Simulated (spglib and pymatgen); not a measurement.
## TiAsRu: a form to analyse

Data:

```cif
data_As6Ru6Ti6
_chemical_formula_sum 'Ti6 As6 Ru6'
_space_group_name_H-M_alt 'P 1'
_space_group_IT_number 1
_cell_length_a 7.44585
_cell_length_b 7.44585
_cell_length_c 7.44585
_cell_angle_alpha 120.691
_cell_angle_beta 82.512
_cell_angle_gamma 128.310
loop_
_space_group_symop_operation_xyz
  'x, y, z'
loop_
_atom_site_label
_atom_site_type_symbol
_atom_site_fract_x
_atom_site_fract_y
_atom_site_fract_z
_atom_site_occupancy
Ti1 Ti 0.30662 0.77471 0.03191 1
Ti2 Ti 0.74280 0.27471 0.96809 1
Ti3 Ti 0.16673 0.91754 0.74919 1
Ti4 Ti 0.16835 0.41754 0.25081 1
Ti5 Ti 0.73807 0.79276 0.44531 1
Ti6 Ti 0.34745 0.29276 0.55469 1
As1 As 0.41328 0.74360 0.66430 1
As2 As 0.07930 0.74898 0.33570 1
As3 As 0.41328 0.24898 0.16968 1
As4 As 0.07930 0.24360 0.83032 1
As5 As 0.71559 0.00126 0.21433 1
As6 As 0.78693 0.50126 0.78567 1
Ru1 Ru 0.74835 0.83162 0.83607 1
Ru2 Ru 0.99555 0.91228 0.16393 1
Ru3 Ru 0.74835 0.41228 0.41673 1
Ru4 Ru 0.99555 0.33162 0.58327 1
Ru5 Ru 0.49732 0.99732 0.50000 1
Ru6 Ru 0.49732 0.49732 0.00000 1
```

### Question
Reduce this cell to its standard setting and name the space group.

### Answer
Orthorhombic, point group mm2, Pearson symbol oI36; the primitive cell holds 18 atoms. Sites, in one of the equivalent choices of origin:

Space group Ima2 (No. 46); a = 7.368 Å, b = 11.195 Å, c = 6.492 Å, α = β = γ = 90.00°

```
atom  site  symmetry       x       y       z
----  ----  --------  ------  ------  ------
Ti      4b       m..  0.2500  0.7181  0.0247
Ti      4b       m..  0.2500  0.0008  0.1675
Ti      4b       m..  0.2500  0.3047  0.0428
As      8c         1  0.0027  0.1670  0.2463
As      4b       m..  0.2500  0.5357  0.2513
Ru      8c         1  0.0403  0.3764  0.3720
Ru      4a       ..2  0.0000  0.0000  0.4973
```

Coordinates from mp-1208217 of the Materials Project (computed, not measured). (spglib and pymatgen; tolerance 0.01 Å.)
